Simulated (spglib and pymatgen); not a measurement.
Tm$_{3}$PbC in Pm-3m

Space group Pm-3m (No. 221); a = 4.805 Å, b = 4.805 Å, c = 4.805 Å, α = 90.00°, β = 90.00°, γ = 90.00°

```csv
atom,site,symmetry,x,y,z
Tm,3c,4/mm.m,0.0000,0.5000,0.5000
Pb,1a,m-3m,0.0000,0.0000,0.0000
C,1b,m-3m,0.5000,0.5000,0.5000
```

Task: What layers does a cut along (111) meet, and what is the surface unit cell?

Result: Surface mesh 6.795 Å × 6.795 Å, angle 120.0°, area 39.99 Å². The stacking repeats (up to a lateral shift) every 2.774 Å. Layers (atoms within 0.1 Å grouped), per mesh:

```tsv
layer	height (Å)	atoms	gap to next (Å)
1	0.00	C	1.39
2	1.39	Pb Tm3	1.39
```

Coordinates from mp-22542 of the Materials Project (computed, not measured). By spglib and pymatgen, symprec 0.01 Å.
